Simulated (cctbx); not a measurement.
## YTl2 with cctbx, script by script

Library: cctbx 2025.11. The data are simulated by the first script.

## 1. Simulate the data

run.py:

```python
from cctbx import adptbx, crystal, miller, sgtbx, xray
from cctbx.array_family import flex
from iotbx.shelx import hklf
from scitbx import matrix
import scitbx.random

cs = crystal.symmetry(unit_cell=(13.544, 13.544, 8.648, 90, 90, 90), space_group_symbol='Hall: I -4')  # I-4
atoms = [  # label, site, U (iso, or U11 U22 U33 U12 U13 U23 in A^2), occupancy
    ("Tl1", (0.996, 0.7499, 0.8765), 0.0089, 1),
    ("Tl2", (0.3005, 0.3509, 0.3774), 0.0099, 1),
    ("Tl3", (0.8062, 0.344, 0.878), 0.0077, 1),
    ("Tl4", (0.1006, 0.4498, 0.373), 0.0079, 1),
    ("Tl5", (0.6059, 0.4506, 0.8712), 0.0080, 1),
    ("Y1", (0.1967, 0.4013, 0.9962), 0.0127, 1),
    ("Y2", (0.296, 0.5995, 0.2523), 0.0103, 1),
    ("Y3", (0, 0.5, 0.75), 0.0108, 1),
    ("Y4", (0, 0, 0), 0.0113, 1),
]
xs = xray.structure(crystal_symmetry=cs)
for label, site, u, occ in atoms:
    u = adptbx.u_cif_as_u_star(cs.unit_cell(), u) if isinstance(u, tuple) else u
    xs.add_scatterer(xray.scatterer(label, site=site, u=u, occupancy=occ))
xs.set_inelastic_form_factors(0.71073, "sasaki")
xs.show_summary()
p1 = xs.expand_to_p1()
ms = miller.build_set(p1, anomalous_flag=True, d_min=0.7)
flex.set_random_seed(762907)
scitbx.random.set_random_seed(762907)
ms = ms.select(flex.random_double(ms.size()) < 0.8)
i = ms.structure_factors_from_scatterers(p1, algorithm="direct").f_calc().as_intensity_array().data()
i = i / flex.sqrt(1 + 0.1 * i / flex.max(i))  # extinction
i = i * 20000 / flex.max(i)
sig = flex.sqrt(i + flex.pow2(0.015 * i) + 2 ** 2)
noise = scitbx.random.variate(scitbx.random.normal_distribution())(i.size())
data = ms.array(data=i + sig * noise, sigmas=sig).set_observation_type_xray_intensity()
with open("data.hkl", "w") as f:
    data.export_as_shelx_hklf(f)
print("reflections written:", data.size(), " <I/sigma> = %.1f" % flex.mean(data.data() / data.sigmas()))
for h, a, b in list(data.sort("data"))[:12]:
    print("%4d%4d%4d %9.1f %7.1f" % (h + (a, b)))
```

```console
$ python run.py
```

```text
Number of scatterers: 9
At special positions: 2
Unit cell: (13.544, 13.544, 8.648, 90, 90, 90)
Space group: I -4 (No. 82)
reflections written: 15447  <I/sigma> = 4.3
   2   4   2   20267.2   331.7
  -4   2  -2   20229.5   331.7
   4  -2   2   20137.9   331.7
  -4   2   2   19993.5   331.7
   4  -2  -2   19943.5   331.7
  -2  -4  -2   19884.2   331.7
  -2  -4   2   19861.9   331.7
   2   4  -2   19508.8   331.7
  -6  -2   4   19282.6   315.6
  -2   6  -4   19230.2   315.6
   2  -6   4   19178.3   315.6
  -2   6   4   19046.2   315.6
```

It took 0.31 s on 1 thread of Arm Neoverse V2, with other jobs on the host, peak memory 0.07 GiB.

## 2. Symmetry

run.py:

```python
from cctbx import crystal, sgtbx, statistics
from cctbx.array_family import flex
from iotbx.shelx import hklf

p1 = crystal.symmetry(unit_cell=(13.544, 13.544, 8.648, 90, 90, 90), space_group_symbol="P 1")
raw = hklf.reader(file_name="data.hkl").as_miller_arrays(crystal_symmetry=p1, anomalous=True)[0]
print(raw.size(), "reflections to d = %.3f A" % raw.d_min())
isig = raw.data() / raw.sigmas()
print("centring   violations  <I/sigma> of those")
best = "P"
for c in "ABCIRF":
    a = raw.customized_copy(space_group_info=sgtbx.space_group_info("Hall: %s 1" % c)).sys_absent_flags().data()
    m = flex.mean(isig.select(a))
    print("%5s %10d of %5d %8.1f" % (c, (isig.select(a) > 4).count(True), a.count(True), m))
    if (isig.select(a) > 4).count(True) < 0.01 * a.count(True):
        best = c
raw = raw.select(~raw.customized_copy(space_group_info=sgtbx.space_group_info("Hall: %s 1" % best)).sys_absent_flags().data())
isig = raw.data() / raw.sigmas()
rows = []
for s in sgtbx.space_group_symbol_iterator():
    g = sgtbx.space_group(s)
    if g.conventional_centring_type_symbol() != best or not g.is_compatible_unit_cell(p1.unit_cell(), 1e-3, 0.02):
        continue
    rows.append((s, g))
print("Laue class    unique    Rint  (classes that these axes allow; Friedel mates merged)")
rint = {}
for s, g in rows:
    laue = g.build_derived_patterson_group()
    key = laue.type().hall_symbol()
    if key not in rint:
        m = raw.customized_copy(space_group_info=laue.info(), anomalous_flag=False).merge_equivalents()
        rint[key] = m.r_int()
        print("%-14s %6d %7.3f" % (laue.type().lookup_symbol(), m.array().size(), m.r_int()))
floor = min(rint.values())
good = [(s, g) for s, g in rows if rint[g.build_derived_patterson_group().type().hall_symbol()] < 2 * floor + 0.03]
top = max(g.build_derived_patterson_group().order_z() for s, g in good)
print("space group    extra absences  I>4sigma  <I/sigma>")
for s, g in good:
    laue = g.build_derived_patterson_group()
    if laue.order_z() != top:
        continue
    a = raw.customized_copy(space_group_info=g.info()).sys_absent_flags().data()
    a &= ~raw.customized_copy(space_group_info=laue.info()).sys_absent_flags().data()
    bad = (isig.select(a) > 4).count(True)
    if bad <= 0.03 * a.count(True):
        print("%-16s %8d %10d %9s  %s" % (s.universal_hermann_mauguin(), a.count(True), bad, "%.1f" % flex.mean(isig.select(a)) if a.count(True) else "-", "centric" if g.is_centric() else "acentric"))
laue = max(good, key=lambda t: t[1].build_derived_patterson_group().order_z())[1].build_derived_patterson_group()
f = raw.customized_copy(space_group_info=laue.info(), anomalous_flag=False).merge_equivalents().array().eliminate_sys_absent().f_sq_as_f()
f.set_observation_type_xray_amplitude()
bins = max(3, min(8, f.size() // 12))
f.setup_binner(n_bins=bins)
w = statistics.wilson_plot(f, {e: n / laue.order_z() for e, n in {'Tl': 40.0, 'Y': 20.0}.items()}, e_statistics=True)
print("Wilson B = %.2f A^2   <|E^2-1|> = %.3f (0.968 centric, 0.736 acentric)   E^2>4: %.1f %%" % (w.wilson_b, w.mean_e_sq_minus_1, w.percent_e_sq_gt_2))
print("shell (A)         n   <I/sigma>")
m = raw.customized_copy(space_group_info=laue.info(), anomalous_flag=False).merge_equivalents().array().eliminate_sys_absent()
for b in m.setup_binner(n_bins=bins).range_used():
    sel = m.binner().selection(b)
    print("%5.2f - %4.2f %6d %8.1f" % (min(m.binner().bin_d_range(b)[0] if m.binner().bin_d_range(b)[0] > 0 else 99, 99), m.binner().bin_d_range(b)[1], sel.count(True), flex.mean((m.data() / m.sigmas()).select(sel))))
```

```console
$ python run.py
```

```text
15447 reflections to d = 0.700 A
centring   violations  <I/sigma> of those
    A       2087 of  7639      3.7
    B       2123 of  7717      3.8
    C       2216 of  7704      5.0
    I          1 of  7703      0.0
    R       2938 of 10240      4.3
    F       3213 of 11530      4.2
Laue class    unique    Rint  (classes that these axes allow; Friedel mates merged)
I 1 2/m 1        2494   0.797
I 1 1 2/m        2543   0.022
I 2/m 1 1        2492   0.792
I m m m          1375   0.797
I 4/m            1281   0.025
I 4/m m m         726   0.807
space group    extra absences  I>4sigma  <I/sigma>
I 4                     0          0         -  acentric
I 41                    5          0       1.1  acentric
I -4                    0          0         -  acentric
I 4/m                   0          0         -  centric
Wilson B = 0.84 A^2   <|E^2-1|> = 1.561 (0.968 centric, 0.736 acentric)   E^2>4: 7.3 %
shell (A)         n   <I/sigma>
 9.58 - 1.40    175     20.2
 1.40 - 1.11    167     22.5
 1.11 - 0.97    153     19.1
 0.97 - 0.88    161     18.2
 0.88 - 0.82    165     21.0
 0.82 - 0.77    155     14.3
 0.77 - 0.73    155     15.9
 0.73 - 0.70    150     20.7
```

Time: 0.35 s.

## 3. Patterson map

run.py:

```python
from cctbx import crystal, maptbx
from iotbx.shelx import hklf

cs = crystal.symmetry(unit_cell=(13.544, 13.544, 8.648, 90, 90, 90), space_group_symbol='Hall: I -4')  # I-4
raw = hklf.reader(file_name="data.hkl").as_miller_arrays(crystal_symmetry=cs, anomalous=True)[0]
merged = raw.eliminate_sys_absent().merge_equivalents()
fo2 = merged.array().set_observation_type_xray_intensity()
f = fo2.average_bijvoet_mates().f_sq_as_f()
pm = f.patterson_map(symmetry_flags=maptbx.use_space_group_symmetry, sharpening=False, resolution_factor=0.25)
peaks = pm.peak_search(parameters=maptbx.peak_search_parameters(min_distance_sym_equiv=0.4, max_clusters=14)).all()
top = peaks.heights()[0]
print("Patterson group", f.patterson_symmetry().space_group_info())
print("      u       v       w   height  length (A)")
for x, h in zip(peaks.sites(), peaks.heights()):
    y = [t - round(t) for t in x]
    print("%7.3f %7.3f %7.3f %8.1f %8.2f" % (x + (1000 * h / top, cs.unit_cell().length(y))))
```

```console
$ python run.py
```

```text
Patterson group I 4/m
      u       v       w   height  length (A)
  0.000   0.000   0.000   1000.0     0.00
  0.100   0.700   0.500    931.3     6.09
  0.100   0.200   0.000    443.9     3.03
  0.000   0.500   0.000    436.1     6.77
  0.050   0.850   0.250    434.6     3.04
  0.050   0.350   0.250    433.8     5.26
  0.250   0.250   0.250    428.1     5.25
  0.100   0.200   0.500    421.7     5.28
  0.050   0.100   0.375    142.9     3.58
  0.150   0.800   0.125    141.7     3.55
  0.050   0.599   0.125    141.5     5.57
  0.000   0.250   0.125    141.0     3.55
  0.150   0.300   0.375    140.8     5.58
  0.000   0.000   0.120     22.1     1.04
```

Time: 0.34 s.

## 4. Charge flipping

run.py:

```python
import itertools
from cctbx import crystal, maptbx
from cctbx.array_family import flex
from iotbx.shelx import hklf
from smtbx.ab_initio import charge_flipping as cf

cs = crystal.symmetry(unit_cell=(13.544, 13.544, 8.648, 90, 90, 90), space_group_symbol='Hall: I -4')  # I-4
raw = hklf.reader(file_name="data.hkl").as_miller_arrays(crystal_symmetry=cs, anomalous=True)[0]
merged = raw.eliminate_sys_absent().merge_equivalents()
fo2 = merged.array().set_observation_type_xray_intensity()
f = fo2.average_bijvoet_mates().f_sq_as_f().resolution_filter(d_min=0.8)
p1 = f.expand_to_p1()
p1.setup_binner_counting_sorted(reflections_per_bin=max(40, p1.size() // 12))
work = p1.array(data=p1.data() / p1.amplitude_quasi_normalisations().data())
flex.set_random_seed(90399)
it = cf.weak_reflection_improved_iterator(delta=None, weak_reflection_fraction=0.2)
it.start(work, phases=flex.random_double(p1.size()) * 6.2832, f_000=0)
it.delta = 1.2 * it.rho_map.sigma()
print("cycle      R  skewness")
for n, st in enumerate(itertools.islice(it, 100)):
    if n % 8 == 0:
        print("%5d %6.3f %8.2f" % (n, st.r1_factor(), st.rho_map.skewness()))
rho = p1.phase_transfer(it.f_calc).fft_map().apply_volume_scaling()
polish = cf.low_density_elimination_iterator(constant_rho_c=rho.sigma())
polish.start(f_obs=p1, phases=it.f_calc, f_000=0)
for _ in range(8):
    next(polish)
print("origin shift          correlation  skewness")
maps = []
for fc, shift, cc in itertools.islice(cf.f_calc_symmetrisations(f, polish.f_calc, 0), 4):
    m = f.phase_transfer(fc).fft_map(symmetry_flags=maptbx.use_space_group_symmetry, resolution_factor=0.25).apply_sigma_scaling()
    maps.append((m.skewness(), cc, m))
    print("%6.3f %6.3f %6.3f %10.3f %9.2f" % (tuple(shift) + (cc, m.skewness())))
skew, cc, m = max((t for t in maps if t[1] > maps[0][1] - 0.04), key=lambda t: t[0])
print("taken: symmetry correlation %.3f, skewness %.2f" % (cc, skew))
peaks = m.peak_search(parameters=maptbx.peak_search_parameters(min_distance_sym_equiv=0.9, max_clusters=14)).all()
sps = cs.special_position_settings(min_distance_sym_equiv=0.5)
print("peak      x       y       z  mult  height/sigma")
for k, (x, h) in enumerate(zip(peaks.sites(), peaks.heights())):
    ss = sps.site_symmetry(x)
    print("Q%-3d %7.4f %7.4f %7.4f %4d %8.1f" % ((k + 1,) + tuple(t % 1 for t in ss.exact_site()) + (ss.multiplicity(), h)))
```

```console
$ python run.py
```

```text
cycle      R  skewness
    0  0.687     0.26
    8  0.646     1.66
   16  0.555     3.66
   24  0.490     3.71
   32  0.489     3.62
   40  0.488     3.49
   48  0.494     3.51
   56  0.475     3.53
   64  0.481     3.54
   72  0.478     3.56
   80  0.479     3.54
   88  0.482     3.44
   96  0.477     3.48
origin shift          correlation  skewness
 0.001  0.458  0.175      0.899      1.14
 0.369  0.316  0.165      0.885      1.22
 0.319  0.463  0.414      0.891      1.28
 0.178  0.166  0.418      0.874      0.92
taken: symmetry correlation 0.891, skewness 1.28
peak      x       y       z  mult  height/sigma
Q1    0.0217  0.3718  0.6896    8      5.9
Q2    0.0793  0.3287  0.1891    8      5.7
Q3    0.2360  0.2646  0.2380    8      5.7
Q4    0.0344  0.3323  0.2727    8      5.7
Q5    0.0716  0.8763  0.8080    8      5.5
Q6    0.0308  0.8663  0.2217    8      5.3
Q7    0.0281  0.8189  0.3071    8      5.3
Q8    0.1890  0.7920  0.3604    8      5.2
Q9    0.1036  0.6967  0.0026    8      5.1
Q10   0.0693  0.3706  0.7738    8      5.0
Q11   0.0000  0.0000  0.0605    4      5.0
Q12   0.0836  0.1761  0.0448    8      5.0
Q13   0.1249  0.7209  0.5573    8      5.0
Q14   0.0721  0.6781  0.5556    8      4.9
```

Time: 0.52 s.

## 5. Refinement (model from the peaks)

run.py:

```python
import math
from cctbx import adptbx, crystal, maptbx, sgtbx, xray
from cctbx.array_family import flex
from cctbx.xray import observations
from iotbx.shelx import hklf
from scitbx.lstbx import normal_eqns_solving
from smtbx import absolute_structure, utils
from smtbx.refinement import constraints, least_squares

cs = crystal.symmetry(unit_cell=(13.544, 13.544, 8.648, 90, 90, 90), space_group_symbol='Hall: I -4')  # I-4
atoms = [  # label, site, U (iso, or U11 U22 U33 U12 U13 U23 in A^2), occupancy
    ("Tl1", (0.0217, 0.3718, 0.6896), 0.0200, 1),
    ("Tl2", (0.0793, 0.3287, 0.1891), 0.0200, 1),
    ("Tl3", (0.236, 0.2646, 0.238), 0.0200, 1),
    ("Tl4", (0.0716, 0.8763, 0.808), 0.0200, 1),
    ("Tl5", (0.0308, 0.8663, 0.2217), 0.0200, 1),
    ("Y1", (0.189, 0.792, 0.3604), 0.0200, 1),
    ("Y2", (0.1036, 0.6967, 0.0026), 0.0200, 1),
]
xs = xray.structure(crystal_symmetry=cs)
for label, site, u, occ in atoms:
    u = adptbx.u_cif_as_u_star(cs.unit_cell(), u) if isinstance(u, tuple) else u
    xs.add_scatterer(xray.scatterer(label, site=site, u=u, occupancy=occ))
xs.set_inelastic_form_factors(0.71073, "sasaki")
raw = hklf.reader(file_name="data.hkl").as_miller_arrays(crystal_symmetry=cs, anomalous=True)[0]
merged = raw.eliminate_sys_absent().merge_equivalents()
fo2 = merged.array().set_observation_type_xray_intensity()
print("Rint %.3f, %d unique reflections to %.2f A" % (merged.r_int(), fo2.size(), fo2.d_min()))
for sc in xs.scatterers():
    sc.flags.set_grad_site(True)
    sc.flags.set_grad_u_aniso(sc.flags.use_u_aniso())
    sc.flags.set_grad_u_iso(sc.flags.use_u_iso())
obs = fo2.as_xray_observations()
extra = {}
rep = constraints.reparametrisation(xs, [], utils.connectivity_table(xs), **extra)
ls = least_squares.crystallographic_ls(obs, rep, weighting_scheme=least_squares.mainstream_shelx_weighting(a=0, b=0))
print("cycle     R1     wR2    GooF  max shift (A)")
for cycle in range(6):
    ls.build_up()
    r1, wr2, goof = ls.r1_factor(cutoff_factor=2)[0], ls.wR2(), ls.goof()
    old = xs.sites_cart()
    normal_eqns_solving.levenberg_marquardt_iterations(ls, n_max_iterations=3, tau=0.0001, step_threshold=1e-7)
    big = flex.max((xs.sites_cart() - old).norms())
    print("%4d %7.4f %7.4f %7.3f %9.5f" % (cycle + 1, r1, wr2, goof, big))
    ls.build_up(objective_only=True)
    if abs(ls.wR2() - wr2) < 5e-5 and big < 5e-4:
        break
ls.build_up()
print("final R1 %.4f wR2 %.4f GooF %.3f  parameters %d  data/parameter %.1f" % (ls.r1_factor(cutoff_factor=2)[0], ls.wR2(), ls.goof(), ls.n_parameters, fo2.size() / ls.n_parameters))
cov = ls.covariance_matrix_and_annotations()
su = dict(zip(cov.annotations, (math.sqrt(max(v, 0)) for v in cov.matrix.matrix_packed_u_diagonal())))
a2 = cs.unit_cell().reciprocal_parameters()[0] ** -2
print("atom        x        y        z      Ueq    occ   su(xyz)  su(Uiso or U11)")
for sc in xs.scatterers():
    s = max(su.get(sc.label + k, 0) for k in (".x", ".y", ".z"))
    npd = "" if sc.is_positive_definite_u(cs.unit_cell()) else "  NPD"
    print("%-5s %8.5f %8.5f %8.5f %8.4f %6.3f %8.5f %7.4f%s" % ((sc.label,) + sc.site + (sc.u_iso_or_equiv(cs.unit_cell()), sc.occupancy, s, su.get(sc.label + ".uiso", su.get(sc.label + ".u11", 0) * a2), npd)))
fo = fo2.f_sq_as_f()
fc = fo.structure_factors_from_scatterers(xs, algorithm="direct").f_calc()
diff = fo.f_obs_minus_f_calc(1 / math.sqrt(ls.scale_factor()), fc).average_bijvoet_mates()
m = diff.fft_map(symmetry_flags=maptbx.use_space_group_symmetry, resolution_factor=0.25).apply_volume_scaling()
print("difference map: max %.2f min %.2f rms %.2f" % (m.statistics().max(), m.statistics().min(), m.statistics().sigma()))
peaks = m.peak_search(parameters=maptbx.peak_search_parameters(min_distance_sym_equiv=0.6, max_clusters=7)).all()
near = xs.closest_distances(peaks.sites(), distance_cutoff=4)
sps = cs.special_position_settings(min_distance_sym_equiv=0.5)
for k, (x, h) in enumerate(zip(peaks.sites(), peaks.heights())):
    ss = sps.site_symmetry(x)
    print("Q%-3d %7.4f %7.4f %7.4f %4d %7.2f  %.2f A from %s" % ((k + 1,) + tuple(t % 1 for t in ss.exact_site()) + (ss.multiplicity(), h, near.smallest_distances[k], xs.scatterers()[near.i_seqs[k]].label)))
```

```console
$ python run.py
```

```text
Rint 0.023, 2406 unique reflections to 0.70 A
cycle     R1     wR2    GooF  max shift (A)
   1  0.8882  0.9952  23.714   0.19466
   2  0.8082  0.9866  23.511   0.31725
   3  0.7971  0.9855  23.484   0.15857
   4  0.7925  0.9849  23.469   0.06766
   5  0.8700  0.9939  23.683   0.08987
   6  0.7930  0.9848  23.466   0.03789
final R1 0.8684 wR2 0.9937 GooF 23.679  parameters 28  data/parameter 85.9
atom        x        y        z      Ueq    occ   su(xyz)  su(Uiso or U11)
Tl1    0.03325  0.36781  0.69067   0.0290  1.000  0.02461  0.0448
Tl2    0.07655  0.33794  0.16700   0.0237  1.000  0.01984  0.0414
Tl3    0.21924  0.24905  0.23511   0.0131  1.000  0.01484  0.0308
Tl4    0.05956  0.87834  0.79501   0.0158  1.000  0.01794  0.0318
Tl5    0.02390  0.85331  0.20062   0.0239  1.000  0.02212  0.0380
Y1     0.17425  0.80685  0.37944   0.0144  1.000  0.03752  0.0907
Y2     0.08864  0.68661  0.03900   0.0388  1.000  0.07321  0.1490
difference map: max 2309.58 min -475.60 rms 169.04
Q1    0.0595  0.8756  0.8035    8 2352.21  0.08 A from Tl4
Q2    0.0755  0.3394  0.1880    8 2205.26  0.18 A from Tl2
Q3    0.0276  0.3615  0.6916    8 2194.10  0.11 A from Tl1
Q4    0.0230  0.8548  0.2069    8 1943.62  0.06 A from Tl5
Q5    0.2206  0.2524  0.2181    8 1858.05  0.15 A from Tl3
Q6    0.0413  0.8255  0.3072    8 1815.03  1.02 A from Tl5
Q7    0.2250  0.7599  0.6915    8 1736.05  0.77 A from Tl3
```

Time: 1 s.

Figures of merit this high mean that the model is still wrong or incomplete.

## 6. Charge flipping

run.py, as its changes from the last script of this kind:

```diff
@@ -13,3 +13,2 @@
-p1.setup_binner_counting_sorted(reflections_per_bin=max(40, p1.size() // 12))
-work = p1.array(data=p1.data() / p1.amplitude_quasi_normalisations().data())
-flex.set_random_seed(90399)
+work = p1
+flex.set_random_seed(90400)
@@ -20,2 +19,2 @@
-for n, st in enumerate(itertools.islice(it, 100)):
-    if n % 8 == 0:
+for n, st in enumerate(itertools.islice(it, 200)):
+    if n % 16 == 0:
```

```console
$ python run.py
```

```text
cycle      R  skewness
    0  0.680     0.43
   16  0.572     2.81
   32  0.369     4.49
   48  0.358     4.32
   64  0.342     4.27
   80  0.338     4.31
   96  0.333     4.28
  112  0.335     4.29
  128  0.334     4.23
  144  0.333     4.21
  160  0.326     4.24
  176  0.342     4.24
  192  0.324     4.22
origin shift          correlation  skewness
 0.020  0.092  0.304      0.894      1.62
 0.220 -0.008  0.054      0.894      1.62
 0.374  0.392  0.112      0.890      1.28
 0.420  0.392  0.054      0.894      1.61
taken: symmetry correlation 0.894, skewness 1.62
peak      x       y       z  mult  height/sigma
Q1    0.0000  0.5000  0.6561    4      8.8
Q2    0.1005  0.1988  0.1546    8      8.1
Q3    0.0465  0.8624  0.6044    8      7.1
Q4    0.0332  0.3479  0.8899    8      7.0
Q5    0.1013  0.2014  0.3482    8      6.9
Q6    0.0674  0.3531  0.3899    8      6.7
Q7    0.0528  0.8335  0.1092    8      6.1
Q8    0.0016  0.3336  0.0040    8      5.9
Q9    0.2343  0.7488  0.8921    8      5.8
Q10   0.0981  0.3667  0.5044    8      5.6
Q11   0.0991  0.6974  0.8669    8      5.5
Q12   0.0654  0.8004  0.9974    8      5.3
Q13   0.0000  0.0000  0.1708    4      5.3
Q14   0.0337  0.8972  0.4998    8      5.2
```

It took 0.56 s on 1 thread of Arm Neoverse V2 (shared host), peak memory 0.09 GiB.

[Logs are printed without paths, hosts, clocks, repeated set-up lines and the standing remarks that a program may print on its own settings, such as how far it seeks lower states.]
